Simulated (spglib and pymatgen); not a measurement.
```cif
data_CInTi3
_chemical_formula_sum 'Ti3 In1 C1'
_space_group_name_H-M_alt 'Pm-3m'
_space_group_IT_number 221
_space_group_name_Hall '-P 4 2 3'
_cell_length_a 4.23556
_cell_length_b 4.23556
_cell_length_c 4.23556
_cell_angle_alpha 90.000
_cell_angle_beta 90.000
_cell_angle_gamma 90.000
loop_
_atom_site_label
_atom_site_type_symbol
_atom_site_symmetry_multiplicity
_atom_site_Wyckoff_symbol
_atom_site_fract_x
_atom_site_fract_y
_atom_site_fract_z
_atom_site_occupancy
Ti1 Ti 3 c 0.00000 0.50000 0.50000 1
In1 In 1 a 0.00000 0.00000 0.00000 1
C1 C 1 b 0.50000 0.50000 0.50000 1
```

Task: Decompose the zone-centre vibrations into irreducible representations and say which are IR or Raman active.

Result: Point group m-3m, 5 atoms in the primitive cell, 15 modes. Γ = 4T1u + T2u. Acoustic: T1u. IR active: 3T1u. Raman active: none. Silent: T2u. (Labels as in phonopy's character tables, standard setting.)

The structure is the DFT-relaxed one (GGA, GGA+U or r2SCAN) of Materials Project entry mp-20325. By spglib and pymatgen, symprec 0.01 Å.
